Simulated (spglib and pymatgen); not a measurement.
Consider the following.

```yaml
crystal:
  lattice:
    - [-2.70197, 2.70197, 14.03123]
    - [2.70197, -2.70197, 14.03123]
    - [2.70197, 2.70197, -14.03123]
  atoms:
    - { symbol: Cs, position: [0.31705, 0.31705, 0.00000] }
    - { symbol: Cs, position: [0.68295, 0.68295, 0.00000] }
    - { symbol: Cs, position: [0.50000, 0.50000, 0.00000] }
    - { symbol: Ca, position: [0.09756, 0.09756, 0.00000] }
    - { symbol: Ca, position: [0.90244, 0.90244, 0.00000] }
    - { symbol: Cl, position: [0.59513, 0.09513, 0.50000] }
    - { symbol: Cl, position: [0.40487, 0.90487, 0.50000] }
    - { symbol: Cl, position: [0.09513, 0.59513, 0.50000] }
    - { symbol: Cl, position: [0.90487, 0.40487, 0.50000] }
    - { symbol: Cl, position: [0.19393, 0.19393, 0.00000] }
    - { symbol: Cl, position: [0.80607, 0.80607, 0.00000] }
    - { symbol: Cl, position: [0.00000, 0.00000, 0.00000] }
```

**Question.** Determine the space group and list the independent atoms.

**Answer.** Tetragonal, point group 4/mmm, Pearson symbol tI24; the primitive cell holds 12 atoms. Sites, in one of the equivalent choices of origin:

Space group I4/mmm (No. 139); a = b = 5.4039 Å, c = 28.0625 Å, α = β = γ = 90.00°

```json
[
 {"atom": "Cs", "site": "4e", "symmetry": "4mm", "x": "0.0000", "y": "0.0000", "z": "0.3171"},
 {"atom": "Cs", "site": "2b", "symmetry": "4/mmm", "x": "0.0000", "y": "0.0000", "z": "0.5000"},
 {"atom": "Ca", "site": "4e", "symmetry": "4mm", "x": "0.0000", "y": "0.0000", "z": "0.0976"},
 {"atom": "Cl", "site": "8g", "symmetry": "2mm.", "x": "0.0000", "y": "0.5000", "z": "0.0951"},
 {"atom": "Cl", "site": "4e", "symmetry": "4mm", "x": "0.0000", "y": "0.0000", "z": "0.1939"},
 {"atom": "Cl", "site": "2a", "symmetry": "4/mmm", "x": "0.0000", "y": "0.0000", "z": "0.0000"}
]
```

Coordinates from mp-1213703 of the Materials Project (computed, not measured). By spglib and pymatgen, symprec 0.01 Å.
